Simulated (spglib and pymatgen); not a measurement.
# YCu₆ClO₈: a form to analyse

Space group Fm-3m (No. 225); a = b = c = 9.293 Å, α = β = γ = 90.00°

| atom | site | symmetry | x | y | z |
|---|---|---|---|---|---|
| Y | 4a | m-3m | 0.0000 | 0.0000 | 0.0000 |
| Cu | 24d | m.mm | 0.0000 | 0.2500 | 0.2500 |
| Cl | 4b | m-3m | 0.5000 | 0.5000 | 0.5000 |
| O | 32f | .3m | 0.1445 | 0.1445 | 0.1445 |

Problem. Which lines does a powder of this crystal give with Cu Kα radiation (λ = 1.54184 Å)?

Solution. Simulated powder pattern, Cu Kα, λ = 1.54184 Å (kinematic, ideal powder, no thermal factors, no anomalous dispersion; the 30 strongest lines at most, above 1 %, up to 2θ = 90°):

```csv
2θ (°),I/Imax (%),hkl
16.52,14,(111)
19.10,2.2,(200)
33.40,100,(222)
38.76,31,(400)
42.40,7.7,(331)
55.98,43,(440)
58.79,1.8,(531)
66.78,37,(622)
70.17,7.7,(444)
72.66,1.3,(711)+(551)
83.16,5.7,(800)
85.54,1.2,(733)
```

Structure: Materials Project mp-1189828, relaxed with DFT. (spglib and pymatgen; tolerance 0.01 Å.)
